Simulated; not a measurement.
Molecule: sum formula GeHCl$_{2}$, charge 0, multiplicity 2. It need not be the lowest isomer of its formula. 
Coordinates optimised at B3LYP-D3(BJ)/def2-TZVP:
```
Ge
H 1 1.5625
Cl 1 2.1751 2 106.85
Cl 1 2.1751 2 106.85 3 -115.46
```
Charge 0, spin multiplicity 2.

Property: vertical ionisation energy (to the singlet state of charge +1; each state is the SCF solution reached for its spin), in eV. Valence correlation only, unless marked. UHF or UKS for open shells. No spin-orbit coupling. Frozen are the shells of the preceding noble gas and the d and f shells that filled before the atom's block. Non-relativistic. CBS marks a two-point X^-3 extrapolation of the correlation energy; Hartree-Fock from the larger set. The bracket is a focal-point correction in the basis named.

```csv
level,program,vertical ionisation energy (eV)
HF/def2-SVPD,unnamed code,9.41
```

Q: Estimate the value at RI-MP2/CBS(def2-TZVPPD,def2-QZVPPD)+[CCSD(T)-MP2]/def2-TZVPPD as computed with an electronic-structure code.

A: 9.28 eV, so HF/def2-SVPD differs from it by 0.13 eV.
